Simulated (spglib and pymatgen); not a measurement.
**La₆Co₁₃Sn: one structure**

```cif
data_Co52La24Sn4
_chemical_formula_sum 'La24 Co52 Sn4'
_space_group_name_H-M_alt 'I4/mcm'
_space_group_IT_number 140
_space_group_name_Hall '-I 4 2c'
_cell_length_a 8.05804
_cell_length_b 8.05804
_cell_length_c 23.02811
_cell_angle_alpha 90.000
_cell_angle_beta 90.000
_cell_angle_gamma 90.000
loop_
_atom_site_label
_atom_site_type_symbol
_atom_site_symmetry_multiplicity
_atom_site_Wyckoff_symbol
_atom_site_fract_x
_atom_site_fract_y
_atom_site_fract_z
_atom_site_occupancy
La1 La 8 f 0.00000 0.00000 0.10037 1
La2 La 16 l 0.33803 0.16197 0.18078 1
Co1 Co 4 d 0.00000 0.50000 0.00000 1
Co2 Co 16 k 0.06475 0.21431 0.00000 1
Co3 Co 16 l 0.32354 0.17646 0.05605 1
Co4 Co 16 l 0.11326 0.38674 0.08840 1
Sn1 Sn 4 a 0.00000 0.00000 0.25000 1
```

### Question
Compute the powder pattern for Mo Kα radiation (λ = 0.71073 Å).

### Answer
Simulated powder pattern, Mo Kα, λ = 0.71073 Å (kinematic, ideal powder, no thermal factors, no anomalous dispersion; the 30 strongest lines at most, above 1 %, up to 2θ = 45°):

```
2θ (°)   d (Å)  I/Imax (%)             hkl
------  ------  ----------  --------------
3.54    11.514          82           (002)
11.46    3.560          15           (211)
12.51    3.262          84           (213)
12.82    3.183          29           (116)
14.33    2.849          29           (220)
14.39    2.838          69           (215)
14.69    2.779          47           (206)
15.90    2.569          32           (118)
16.03    2.548         100           (310)
16.42    2.488          15           (312)
17.45    2.342          51           (208)
17.54    2.330          27           (314)
17.87    2.288          20           (226)
19.27    2.123          29           (316)
19.61    2.086          67           (219)
20.36    2.011          23           (325)
21.03    1.947          51           (411)
21.34    1.919          16        (0 0 12)
21.47    1.908          15           (318)
22.75    1.802          29           (420)
22.78    1.799          19           (415)
24.10    1.702          29           (336)
24.87    1.650          30           (408)
25.83    1.590          16        (2 1 13)
25.91    1.585          32           (338)
28.15    1.461          19           (516)
28.89    1.424          21  (440)+(2 2 14)
29.80    1.382          43  (3 1 14)+(530)
32.55    1.268          17        (2 1 17)
35.52    1.165          16           (628)
```

Structure: Materials Project mp-1199127, relaxed with DFT. Analysis: spglib and pymatgen, 0.01 Å.
